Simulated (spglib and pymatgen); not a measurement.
```yaml
crystal:
  lattice:
    - [8.68055, 0.00000, 0.00000]
    - [-4.34028, 7.51758, 0.00000]
    - [0.00000, 0.00000, 5.87476]
  atoms:
    - { symbol: Zr, position: [0.33333, 0.66667, 0.50000] }
    - { symbol: Zr, position: [0.66667, 0.33333, 0.50000] }
    - { symbol: Zr, position: [0.66667, 0.33333, 0.00000] }
    - { symbol: Zr, position: [0.33333, 0.66667, 0.00000] }
    - { symbol: Zr, position: [0.74247, 0.00000, 0.25000] }
    - { symbol: Zr, position: [0.25753, 0.00000, 0.75000] }
    - { symbol: Zr, position: [0.74247, 0.74247, 0.75000] }
    - { symbol: Zr, position: [0.25753, 0.25753, 0.25000] }
    - { symbol: Zr, position: [0.00000, 0.74247, 0.25000] }
    - { symbol: Zr, position: [0.00000, 0.25753, 0.75000] }
    - { symbol: Si, position: [0.00000, 0.00000, 0.50000] }
    - { symbol: Si, position: [0.00000, 0.00000, 0.00000] }
    - { symbol: Sn, position: [0.39491, 0.00000, 0.25000] }
    - { symbol: Sn, position: [0.60509, 0.00000, 0.75000] }
    - { symbol: Sn, position: [0.39491, 0.39491, 0.75000] }
    - { symbol: Sn, position: [0.60509, 0.60509, 0.25000] }
    - { symbol: Sn, position: [0.00000, 0.39491, 0.25000] }
    - { symbol: Sn, position: [0.00000, 0.60509, 0.75000] }
```

### Question
Compute the reciprocal basis b1, b2, b3 (a_i·b_j = 2π δ_ij).

### Answer
rows in 1/Å:
```
0.7238  0.4179  0.0000
0.0000  0.8358  0.0000
0.0000  0.0000  1.0695
```

Zone volume 0.6470 Å⁻³.

### Question
How many irreducible k-points remain of a Γ-centred 6×6×8 mesh, with time reversal?

### Answer
35 of 288.

### Question
Give a standard band path and its points in this reciprocal basis.

### Answer
One answer among several that fit: the path of Hinuma et al. (seekpath, lattice type hP2): Γ–M, M–K, K–Γ, Γ–A, A–L, L–H, H–A, L–M, H–K.

```json
[
 {"point": "Γ", "k1": "0.0000", "k2": "0.0000", "k3": "0.0000"},
 {"point": "M", "k1": "0.5000", "k2": "0.0000", "k3": "0.0000"},
 {"point": "K", "k1": "0.3333", "k2": "0.3333", "k3": "0.0000"},
 {"point": "A", "k1": "0.0000", "k2": "0.0000", "k3": "0.5000"},
 {"point": "L", "k1": "0.5000", "k2": "0.0000", "k3": "0.5000"},
 {"point": "H", "k1": "0.3333", "k2": "0.3333", "k3": "0.5000"}
]
```

The structure is the DFT-relaxed one (GGA, GGA+U or r2SCAN) of Materials Project entry mp-1106020. (spglib and pymatgen; tolerance 0.01 Å.)
